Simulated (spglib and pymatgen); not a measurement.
Ta₅Ga₃: one structure

A powder of Ta5Ga3 is tetragonal.

Simulated powder pattern, Fe Kα, λ = 1.93735 Å (kinematic, ideal powder, no thermal factors, no anomalous dispersion; the 18 strongest lines at most, above 1 %, up to 2θ = 90°):

| 2θ (°) | I/Imax (%) |
|---|---|
| 33.07 | 15 |
| 34.93 | 16 |
| 44.59 | 23 |
| 44.62 | 14 |
| 46.06 | 65 |
| 47.49 | 9.8 |
| 50.20 | 36 |
| 50.23 | 55 |
| 51.55 | 100 |
| 55.38 | 51 |
| 73.78 | 10 |
| 75.89 | 9.0 |
| 83.21 | 14 |
| 83.26 | 15 |
| 84.28 | 11 |
| 84.30 | 19 |
| 86.35 | 17 |
| 87.35 | 26 |

Q: Assign Miller indices and find the cell.

A: Centring I, a = b = 10.207 Å, c = 5.107 Å, α = β = γ = 90.00°. Lines: 33.07° (211), 34.93° (310), 44.59° (002), 44.62° (400), 46.06° (321), 47.49° (330), 50.20° (202), 50.23° (420), 51.55° (411), 55.38° (222), 73.78° (620), 75.89° (512), 83.21° (323), 83.26° (631), 84.28° (532), 84.30° (710)+(550), 86.35° (602), 87.35° (413). The structure behind the pattern has space group I4/mcm (No. 140); the lines alone need not fix it.

Structure: Materials Project mp-568376, relaxed with DFT. Analysis: spglib and pymatgen, 0.01 Å.
